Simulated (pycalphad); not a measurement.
Phase fractions of Mg-0.21Zn-0.86Cu (at.%)

Computed with pycalphad from the COST 507 light-alloy database (1999), at 1 atm. The data set is of 1999 and partly superseded. Phase fractions are per mole of atoms. Diffusion is slow at the low end, where real alloys seldom reach equilibrium.

```tsv
T (°C)	liquid	hcp	CUMG2	LAVES_C15
652	1.000	-	-	-
627	?	?	-	-
602	0.178	0.822	-	-
577	0.117	0.883	-	-
552	0.088	0.912	-	-
527	0.071	0.929	-	-
502	0.060	0.940	-	-
477	0.052	0.948	-	-
452	-	0.975	0.025	-
427	-	0.975	0.025	-
402	-	0.975	0.025	-
377	-	0.975	0.025	-
352	-	0.974	0.026	-
327	-	0.974	0.026	-
302	-	0.974	0.026	-
277	-	0.974	0.026	trace
252	-	0.974	0.025	0.001
227	-	0.974	0.024	0.002
202	-	0.974	0.023	0.003
177	-	0.974	0.023	0.003
152	-	0.974	0.022	0.004
127	-	0.974	0.022	0.004
102	-	0.974	0.021	0.005
77	-	0.974	0.021	0.005
```

Problem. Fill in the missing entries.

Solution. 
- 627, liquid: 0.377
- 627, hcp: 0.623

Database names, with the compositions (at.%) that they take in these runs: CUMG2: Mg 67 Cu 33; LAVES_C15: Zn 34-36 Mg 33 Cu 30-33.
